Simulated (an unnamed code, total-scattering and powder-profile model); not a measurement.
**Two scans of SbP**

Space group R-3m (no. 166), a = 3.9140 Å, c = 9.7398 Å.

| site | atom | x | y | z |
| --- | --- | --- | --- | --- |
| 3b | Sb | 2/3 | 1/3 | 5/6 |
| 3a | P | 0 | 0 | 0 |

The structure is made up (other elements in a known structure type) and was relaxed with DFT (PBEsol) in that symmetry; it need not be stable.

Simulated profile: kinematic lines, pseudo-Voigt shape with a Gaussian part from the instrument and a Lorentzian part 0.9λ/(D cos θ) + 4ε tan θ from the sample; no absorption or asymmetry.

Set-up: Cu Kα1+Kα2 X-rays, λ = 1.5406 Å (Kα1); 10° to 95° in steps of 0.013°; instrument width H² = U tan²θ + V tan θ + W with U = 0.0297, V = -0.00227, W = 0.00943 deg²; strongest peak 30000 counts, Poisson noise, background 5 % of it at low angle.

Reference scan (large, strain-free, randomly oriented crystallites), peaks as picked:

```
2θ (°)  height  FWHM (°)
27.466    18.9     0.135
27.858    54.8     0.136
32.160   100.0     0.149
45.850    28.6     0.193
46.363    27.9     0.190
54.269     5.8     0.142
54.732    10.7     0.330
54.906     8.2     0.091
56.661     4.2     0.242
57.531    11.9     0.232
67.251     6.4     0.168
73.510     1.7     0.169
74.075     1.7     0.158
74.670     3.2     0.171
76.119     7.8     0.172
76.354     4.0     0.078
76.892     7.4     0.164
77.113     3.7     0.087
84.508     2.5     0.183
84.746     1.3     0.080
85.595     4.8     0.201
85.898     3.9     0.171
91.519     0.8     0.131
92.045     1.5     0.138
```

Second sample, same set-up:

```csv
2θ (°),height,FWHM (°)
27.544,18.8,0.135
27.940,54.7,0.135
32.240,100.0,0.148
45.932,28.7,0.188
46.442,27.7,0.190
54.350,5.4,0.200
54.803,10.9,0.319
54.988,8.6,0.082
56.746,4.3,0.213
57.618,12.3,0.155
67.335,6.4,0.160
67.511,3.3,0.061
73.605,1.7,0.169
74.169,1.5,0.175
74.752,3.1,0.174
76.211,7.6,0.174
76.422,3.9,0.100
76.962,7.6,0.167
77.197,3.8,0.086
84.556,2.7,0.177
85.683,5.0,0.191
86.010,3.8,0.182
86.307,1.3,0.070
92.131,1.4,0.159
```

Picked widths are read at half the prominence, so those of peaks with close neighbours or at the end of the range are artefacts.

With this source every line has a Kα2 partner of half the height 0.285° tan θ higher; where the pair is resolved both are picked and the widths read narrow. Widths of the Kα1 components of isolated lines, as a doublet fit would give them without noise (reference, second sample): 003 0.103° and 0.103°, 101 0.103° and 0.103°, 012 0.106° and 0.106°, 104 0.117° and 0.117°, 110 0.118° and 0.118°, 015 0.127° and 0.127°, 006 0.130° and 0.130°, 202 0.131° and 0.131°, 024 0.145° and 0.145°, 107 0.156° and 0.156°, 205 0.157° and 0.157°, 116 0.161° and 0.161°.

**Question.** What is different about the second sample, and by how much?

Widths and heights agree; positions don't:

| hkl | 2θ ref (°) | shift (°) | shift / cos θ |
| --- | --- | --- | --- |
| 003 | 27.466 | 0.078 | 0.080 |
| 101 | 27.858 | 0.081 | 0.084 |
| 012 | 32.160 | 0.080 | 0.083 |
| 104 | 45.850 | 0.082 | 0.089 |
| 110 | 46.363 | 0.079 | 0.086 |
| 015 | 54.269 | 0.081 | 0.091 |
| 006 | 56.661 | 0.085 | 0.097 |
| 202 | 57.531 | 0.087 | 0.099 |
| 024 | 67.251 | 0.084 | 0.100 |
| 107 | 73.510 | 0.095 | 0.118 |
| 205 | 74.075 | 0.095 | 0.119 |
| 116 | 76.119 | 0.092 | 0.117 |
| 122 | 76.892 | 0.069 | 0.089 |
| 018 | 84.508 | 0.048 | 0.065 |

A zero error is the same at all angles, a displaced sample goes as −2s cos θ/R and a changed cell grows as tan θ.

The simulation used zero shift +0.08°.

Run time: 4.4 s on 4 threads of Arm Neoverse V1, shared host (unnamed code, cell relaxation, PBEsol, SbP, 2 atoms, k-mesh 8×8×8, cutoff 420 eV).

[Logs are printed without paths, hosts, clocks, repeated set-up lines and the standing remarks that a program may print on its own settings, such as how far it seeks lower states.]

[A formula made up here can match a known compound.]
